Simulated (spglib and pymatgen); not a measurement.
Space group Pbam (No. 55); a = 6.0142 Å, b = 11.6437 Å, c = 3.4523 Å, α = β = γ = 90.00°

```tsv
atom	site	symmetry	x	y	z
Tb	4g	..m	0.1240	0.1515	0.0000
V	4g	..m	0.1268	0.4172	0.0000
B	4h	..m	0.4767	0.1916	0.5000
B	4h	..m	0.2852	0.3147	0.5000
B	4h	..m	0.3632	0.4675	0.5000
B	4h	..m	0.3856	0.0472	0.5000
```

Q: Decompose the zone-centre vibrations into irreducible representations and say which are IR or Raman active.

A: Point group mmm, 24 atoms in the primitive cell, 72 modes. Γ = 12Ag + 12B1g + 6B2g + 6B3g + 6Au + 6B1u + 12B2u + 12B3u. Acoustic: B1u + B2u + B3u. IR active: 5B1u + 11B2u + 11B3u. Raman active: 12Ag + 12B1g + 6B2g + 6B3g. Silent: 6Au. (Labels as in phonopy's character tables, standard setting.)

The structure is the DFT-relaxed one (GGA, GGA+U or r2SCAN) of Materials Project entry mp-867309. Worked out with spglib and pymatgen to 0.01 Å.
